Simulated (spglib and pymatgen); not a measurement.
## NdGe2Pd: one structure

This cell was written in a non-standard basis with a shifted origin.

```yaml
crystal:
  lattice:
    - [2.15388, -8.64935, 4.38967]
    - [0.00000, 0.00000, 4.38967]
    - [-4.30775, 0.00000, 0.00000]
  atoms:
    - { symbol: Ge, position: [0.60842, 0.57935, 0.79543] }
    - { symbol: Ge, position: [0.04054, 0.14723, 0.51149] }
    - { symbol: Ge, position: [0.46590, 0.22187, 0.72417] }
    - { symbol: Ge, position: [0.03378, 0.65399, 0.00811] }
    - { symbol: Nd, position: [0.32304, 0.86473, 0.15274] }
    - { symbol: Nd, position: [0.75128, 0.93649, 0.36686] }
    - { symbol: Pd, position: [0.18394, 0.50383, 0.58319] }
    - { symbol: Pd, position: [0.89038, 0.29739, 0.93641] }
```

What is the symmetry of this crystal? Give space group, standard cell and sites.

Orthorhombic, point group mmm, Pearson symbol oS16; the primitive cell holds 8 atoms. Sites, in one of the equivalent choices of origin:

Space group Cmcm (No. 63); a = 4.3078 Å, b = 17.2987 Å, c = 4.3897 Å, α = 90.00°, β = 90.00°, γ = 90.00°

```json
[
 {"atom": "Nd", "site": "4c", "symmetry": "m2m", "x": "0.0000", "y": "0.1071", "z": "0.2500"},
 {"atom": "Ge", "site": "4c", "symmetry": "m2m", "x": "0.0000", "y": "0.4644", "z": "0.2500"},
 {"atom": "Ge", "site": "4c", "symmetry": "m2m", "x": "0.0000", "y": "0.7483", "z": "0.2500"},
 {"atom": "Pd", "site": "4c", "symmetry": "m2m", "x": "0.0000", "y": "0.3234", "z": "0.2500"}
]
```

Structure: Materials Project mp-1079203, relaxed with DFT. (spglib and pymatgen; tolerance 0.01 Å.)
